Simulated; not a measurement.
A user runs the unnamed code on KW3O9 (P6_3mc, 26 atoms in the cell) and asks whether the run is sound. The aim is a self-consistent single point with DFT, PBEsol, plane waves, default PAW files made with PBE.

Input:

Input for the unnamed code:
```yaml
# K(WO3)3
crystal:
  lattice:
    - [7.334189, 0.000000, 0.000000]
    - [-3.667094, 6.351593, 0.000000]
    - [0.000000, 0.000000, 7.562806]
  atoms:
    - { symbol: K, position_ang: [0.000000, 0.000000, 5.541344] }
    - { symbol: K, position_ang: [0.000000, 0.000000, 1.759941] }
    - { symbol: W, position_ang: [-1.833382, 3.175892, 3.780269] }
    - { symbol: W, position_ang: [3.667095, 0.000191, 7.561672] }
    - { symbol: W, position_ang: [1.833382, 3.175892, 3.780269] }
    - { symbol: W, position_ang: [5.500477, 3.175701, 7.561672] }
    - { symbol: W, position_ang: [0.000000, 6.351402, 3.780269] }
    - { symbol: W, position_ang: [1.833713, 3.175701, 7.561672] }
    - { symbol: O, position_ang: [5.420773, 3.129684, 1.890777] }
    - { symbol: O, position_ang: [0.000000, 6.259368, 5.672180] }
    - { symbol: O, position_ang: [1.913417, 3.129684, 1.890777] }
    - { symbol: O, position_ang: [-1.753678, 3.221909, 5.672180] }
    - { symbol: O, position_ang: [3.667095, 0.092225, 1.890777] }
    - { symbol: O, position_ang: [1.753678, 3.221909, 5.672180] }
    - { symbol: O, position_ang: [5.019959, 1.336121, 7.498447] }
    - { symbol: O, position_ang: [1.352865, 5.015472, 3.717044] }
    - { symbol: O, position_ang: [3.667095, 3.679351, 7.498447] }
    - { symbol: O, position_ang: [-1.352864, 5.015472, 3.717044] }
    - { symbol: O, position_ang: [2.314230, 1.336121, 7.498447] }
    - { symbol: O, position_ang: [0.000000, 2.672242, 3.717044] }
    - { symbol: O, position_ang: [5.019189, 1.336566, 3.848258] }
    - { symbol: O, position_ang: [1.352095, 5.015027, 0.066855] }
    - { symbol: O, position_ang: [3.667095, 3.678462, 3.848258] }
    - { symbol: O, position_ang: [-1.352094, 5.015027, 0.066855] }
    - { symbol: O, position_ang: [2.315000, 1.336566, 3.848258] }
    - { symbol: O, position_ang: [0.000000, 2.673131, 0.066855] }
basis:
  ecutwfc: 65.0
kpoints:
  mp_grid:
    grid: [4, 4, 3]
hamiltonian:
  xc: pbesol
  pseudopotentials:
    kind: paw
scf:
  occupations:
    method: cold
    width: 0.136
output:
  forces: true
  eigenvalues: true
  stress: true
```

The program printed (abridged):

```
WARN basis.ecutwfc = 65 eV is below the records' recommended cutoff, and the density's cutoff is lower with it unless basis.ecutrho_ratio is high enough to …
   [... lines left out ...]
Bands: 131, of which v1, the nominal top of the filled ones, is band 105 counted from 1 (104 counted from 0)
Symmetry: 12 space group operations
Space group: P63mc (ITA 186), of the structure as read, at distance tolerance 7.1e-5 Å
k-points: 8 of 48 (time reversal used)
PAW frozen core: K, regenerated for the run's functional, and the local potential with it
PAW frozen core: W, regenerated for the run's functional, and the local potential with it
PAW frozen core: O, regenerated for the run's functional, and the local potential with it
Initial density: superposition of atomic densities (neutral atoms: chi_scale 0, normalization atom), corrected by the library's trained network
Initial wavefunctions: pseudopotential atomic-orbital guess
Eigensolver: davidson
Functional: x = pbesol(κ = 0.804, μ = 0.12345679012345678), c = pbesol(β = 0.046)
SCF iter   1: F=—  HF=-72845.713151 eV  |F-HF|=—  |Δ(HF+E_count)|=         —  Δρ=7.47e-1  dr2=1.54e3  ethr=1.77e-3  ⟨swp⟩=1.0  Hψ=3352  notcnv=0
all-band conjugate gradients solve this SCF's bands
preconditioner: auto → LDOS
SCF iter   2: F=—  HF=-71890.627337 eV  |F-HF|=—  |Δ(HF+E_count)|=    9.55e2  S|Δr|=    0.00e0  Δρ=5.29e-2  dr2=1.44e1  ethr=1.77e-3  ⟨swp⟩=6.0  Hψ=3722  notcnv=0  defer=140
   [... lines left out ...]
SCF iter  10: F=—  HF=-71887.305838 eV  |F-HF|=—  |Δ(HF+E_count)|=   4.28e-6  S|Δr|=    0.00e0  Δρ=8.41e-5  dr2=2.69e-5  ethr=6.25e-9  ⟨swp⟩=1.4  Hψ=940  notcnv=0  defer=138
SCF iter  11: F=—  HF=-71887.305836 eV  |F-HF|=—  |Δ(HF+E_count)|=   2.79e-6  S|Δr|=    0.00e0  Δρ=6.04e-5  dr2=1.39e-5  ethr=6.25e-9  ⟨swp⟩=1.0  Hψ=910  notcnv=0  defer=138
SCF iter  12: F=-71887.305833 eV  HF=-71887.305833 eV  |F-HF|=7.49e-9  |Δ(HF+E_count)|=   2.90e-6  S|Δr|=    0.00e0  Δρ=2.47e-6  dr2=2.07e-8  ethr=4.76e-11  ⟨swp⟩=15.1  Hψ=6084  notcnv=0
SCF 1 converged in 12 iterations: F = -71887.305833 eV  dr2 = 2.07e-8
Stability not checked (fill_not_monotonic)
Free energy (F): -71887.305833 eV
Internal energy: -71887.311778 eV  (E = F + TS)
E sigma→0 (E₀):  -71887.307814 eV
Entropy (-TS):   0.005945 eV (0.229 meV/atom)
Fermi energy:    14.748949 eV
--- Forces (eV/Å), atoms counted from 1 ---
  atom   1  K      0.00000000     0.00000000     1.40141306
  atom   2  K      0.00000000    -0.00000000     1.40141306
  atom   3  W     -0.00820025    -0.00473442     0.00989727
   [... lines left out ...]
  atom  26  O     -0.00000020    -4.98222320     0.28608010
--- Stress (GPa, compression-positive) ---
       25.884949       0.000000       0.000000
        0.000000      25.884949       0.000000
        0.000000       0.000000      59.088462
  P = ⅓ Tr σ = 36.9528 GPa (369.528 kbar)
  The stress holds the Pulay correction. Without it, at fixed plane waves, as pw.x and ABINIT print it: P = -1125.3655 GPa
```

Q: Is this run sound? If not, what is wrong?

A: The run is not sound. The fault is a basis or grid far too coarse for these potentials. The error of an incomplete plane-wave basis or grid does not cancel at such settings. To fix it, restore the cutoff that the potentials need and check convergence. The run converged in 12 iterations without an error; against the sound input the free energy goes up by 107 eV/atom, the pressure goes from 4.31 to 36.95 GPa and the largest force goes from 0.110 to 5.082 eV/Å. At a fixed set of plane waves, without the program's Pulay estimate, the pressure is -1125.37 GPa against 3.66 GPa.

An input that runs soundly differs in these lines (not the only fix; some lines may just follow from the change or write a value another way):
```diff
-  ecutwfc: 65.0
+  ecutwfc: 420.0 eV
-    width: 0.136
+    width: 0.136 eV
```

With that input, the run converged in 8 iterations: free energy E − TS (on the zero of these files) -74678.9749 eV; Fermi level (on the code's own zero) 9.37 eV; pressure 4.31 GPa; largest force (vector length) 0.110 eV/Å (DFT, PBEsol, plane waves, default PAW files made with PBE).

On the sound input: the starting cell comes from a database of computed structures (which also holds hypothetical and non-ambient phases and stackings), without a prior relaxation at this level. Its lattice was rescaled by a random factor within 2.5 % of one. Spin-orbit coupling is off. Spin polarisation is off. With a pressure of about 4 GPa the cell is away from its equilibrium volume at this level. The unnamed code's pressure includes its estimate of the finite-basis (Pulay) stress. Without the estimate this run gives 3.66 GPa.
